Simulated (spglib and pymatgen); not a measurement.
This cell was written in a non-standard basis with a shifted origin.

```
CELL_PARAMETERS angstrom
      1.66831    -2.27342     5.25928
      4.22019     5.84755     1.18902
     -2.90450     5.81921    -3.33441
ATOMIC_POSITIONS crystal
  Ba 0.34166 0.82798 0.12871
  Ba 0.34166 0.32798 0.62871
  O  0.84166 0.32798 0.62871
  O  0.84166 0.82798 0.12871
  O  0.84166 0.07798 0.37871
  O  0.84166 0.57798 0.87871
  O  0.34166 0.57798 0.87871
  O  0.34166 0.07798 0.37871
  Sc 0.34166 0.32798 0.12871
  Sc 0.34166 0.82798 0.62871
```

### Question
What is the symmetry of this crystal? Give space group, standard cell and sites.

### Answer
Cubic, point group m-3m, Pearson symbol cP5, cubic perovskite structure; the primitive cell holds 5 atoms. Sites, in one of the equivalent choices of origin:

Space group Pm-3m (No. 221); a = b = c = 4.220 Å, α = β = γ = 90.00°

```json
[
 {"atom": "Ba", "site": "1a", "symmetry": "m-3m", "x": "0.0000", "y": "0.0000", "z": "0.0000"},
 {"atom": "Sc", "site": "1b", "symmetry": "m-3m", "x": "0.5000", "y": "0.5000", "z": "0.5000"},
 {"atom": "O", "site": "3c", "symmetry": "4/mm.m", "x": "0.0000", "y": "0.5000", "z": "0.5000"}
]
```

Structure: Materials Project mp-1183289, relaxed with DFT. By spglib and pymatgen, symprec 0.01 Å.
